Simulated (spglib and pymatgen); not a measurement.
This cell was written in a non-standard basis with a shifted origin.

```xyz
12
Lattice="2.6466 14.1508 15.8808 -0.7158 7.4032 7.9881 2.8493 3.2453 10.0240" Properties=species:S:1:pos:R:3 pbc="T T T"
Hf     2.3005     6.9554    13.5828
Hf    -0.1245     5.8277     7.1407
O      3.6276    14.0495    21.5547
O      2.5609     8.7252    12.5487
O      1.1951    12.8845    15.0496
O      2.0897     5.9032    11.8031
O      0.0863     6.8799     8.9205
O     -0.3366     4.7689     5.3498
O      2.9777    10.8055    16.0675
Sr     0.3322     8.1070    10.9962
Sr     1.8439     4.6761     9.7273
Sr     1.4460     2.6899     6.3677
```

Question: Reduce this cell to its standard setting and name the space group.

Answer: Tetragonal, point group 4/mmm, Pearson symbol tI24; the primitive cell holds 12 atoms. Sites, in one of the equivalent choices of origin:

Space group I4/mmm (No. 139); a = 4.1318 Å, b = 4.1318 Å, c = 21.0328 Å, α = 90.00°, β = 90.00°, γ = 90.00°

```json
[
 {"atom": "Sr", "site": "2b", "symmetry": "4/mmm", "x": "0.0000", "y": "0.0000", "z": "0.5000"},
 {"atom": "Sr", "site": "4e", "symmetry": "4mm", "x": "0.0000", "y": "0.0000", "z": "0.3135"},
 {"atom": "Hf", "site": "4e", "symmetry": "4mm", "x": "0.0000", "y": "0.0000", "z": "0.0994"},
 {"atom": "O", "site": "2a", "symmetry": "4/mmm", "x": "0.0000", "y": "0.0000", "z": "0.0000"},
 {"atom": "O", "site": "8g", "symmetry": "2mm.", "x": "0.0000", "y": "0.5000", "z": "0.0977"},
 {"atom": "O", "site": "4e", "symmetry": "4mm", "x": "0.0000", "y": "0.0000", "z": "0.1982"}
]
```

Coordinates from mp-779517 of the Materials Project (computed, not measured). Analysis: spglib and pymatgen, 0.01 Å.
